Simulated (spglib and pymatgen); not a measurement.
Space group Pnma (No. 62); a = 11.7707 Å, b = 4.3220 Å, c = 14.9804 Å, α = β = γ = 90.00°

```
atom  site  symmetry       x       y       z
----  ----  --------  ------  ------  ------
Ba      4c       .m.  0.2107  0.7500  0.3225
Yb      4c       .m.  0.0275  0.7500  0.1217
Yb      4c       .m.  0.3593  0.2500  0.1107
S       4c       .m.  0.1507  0.2500  0.1757
S       4c       .m.  0.2020  0.2500  0.4833
S       4c       .m.  0.0587  0.2500  0.7013
S       4c       .m.  0.3727  0.2500  0.4379
```

Task: Do the factor-group analysis of the Γ-point phonons.

Result: Point group mmm, 28 atoms in the primitive cell, 84 modes. Γ = 14Ag + 7B1g + 14B2g + 7B3g + 7Au + 14B1u + 7B2u + 14B3u. Acoustic: B1u + B2u + B3u. IR active: 13B1u + 6B2u + 13B3u. Raman active: 14Ag + 7B1g + 14B2g + 7B3g. Silent: 7Au. (Labels as in phonopy's character tables, standard setting.)

Coordinates from mp-1194322 of the Materials Project (computed, not measured). (spglib and pymatgen; tolerance 0.01 Å.)
